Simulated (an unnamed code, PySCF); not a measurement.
The pair A = PH3 (SMILES P) (first 4 atoms), B = C3H4 (SMILES C=C=C); geometry from B3LYP-D3(BJ)/def2-TZVP.
(charge 0, multiplicity 1):
```xyz
11

P     -0.0502     0.2501     0.3096
H      0.8528    -0.8328     0.4467
H     -1.1962    -0.5625     0.4921
H     -0.0945     0.1531    -1.1067
C      0.1483     1.3047     3.9898
C     -0.0094     0.0236     3.8381
C     -0.1680    -1.2573     3.6764
H      0.2153     1.9611     3.1300
H      0.2167     1.7503     4.9756
H     -1.1562    -1.6994     3.6203
H      0.6822    -1.9247     3.5945
```

Frozen-core correlation. CBS: X⁻³ extrapolation of the correlation energy, Hartree–Fock from the larger set. MP2 and its Hartree–Fock in aug-cc-pV(T+d)Z are density fitted.

Run with the unnamed code with Gaussian orbitals; PySCF for the dispersion terms.

The monomers are drawn apart, rigid, along the line of their centres of mass. Counterpoise-corrected interaction energies (kcal/mol):

| level | R = 4.976 Å | R = 6.390 Å |
|---|---|---|
| PBE/def2-TZVPPD | -0.2742 | -0.0434 |
| PBE-D3(BJ)/def2-TZVPPD | -0.6117 | -0.1241 |
| wB97M-V/def2-TZVPPD | -0.4960 | -0.1111 |
| MP2/CBS(aug-cc-pV(D+d)Z, aug-cc-pV(T+d)Z) + ΔCCSD(T)/aug-cc-pV(D+d)Z | -0.5002 | -0.1103 |

**Question.** R is the distance of the centres of mass. Find the local exponent m of E ∝ R⁻ᵐ between the two points.

**Answer.** 
m = ln(E₁/E₂)/ln(R₂/R₁): PBE/def2-TZVPPD 7.4; PBE-D3(BJ)/def2-TZVPPD 6.4; wB97M-V/def2-TZVPPD 6.0; MP2/CBS(aug-cc-pV(D+d)Z, aug-cc-pV(T+d)Z) + ΔCCSD(T)/aug-cc-pV(D+d)Z 6.0. For scale, two fixed dipoles give m = 3, dipole and quadrupole 4, quadrupoles 5, and dispersion or dipole-induced dipole 6 at long range; at these distances several terms mix, and what is left of overlap and damping shifts m, so it need not match one of them.
